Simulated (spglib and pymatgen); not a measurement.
Space group Cmmm (No. 65); a = 3.8996 Å, b = 27.5038 Å, c = 3.8899 Å, α = 90.00°, β = 90.00°, γ = 90.00°

```csv
atom,site,symmetry,x,y,z
Ba,4j,m2m,0.5000,0.1357,0.5000
Y,2c,mmm,0.0000,0.5000,0.5000
Cu,4i,m2m,0.0000,0.0615,0.0000
Cu,4i,m2m,0.0000,0.2127,0.0000
O,4i,m2m,0.0000,0.1454,0.0000
O,4i,m2m,0.0000,0.4479,0.0000
O,4j,m2m,0.5000,0.4477,0.5000
O,4i,m2m,0.0000,0.2815,0.0000
```

Question: How many optical modes are there at Γ, of which symmetry, and which show in IR and Raman spectra?

Answer: Point group mmm, 15 atoms in the primitive cell, 45 modes. Γ = 7Ag + 7B1g + 7B3g + 8B1u + 8B2u + 8B3u. Acoustic: B1u + B2u + B3u. IR active: 7B1u + 7B2u + 7B3u. Raman active: 7Ag + 7B1g + 7B3g. Silent: none. (Labels as in phonopy's character tables, standard setting.)

The structure is the DFT-relaxed one (GGA, GGA+U or r2SCAN) of Materials Project entry mp-6790. By spglib and pymatgen, symprec 0.01 Å.
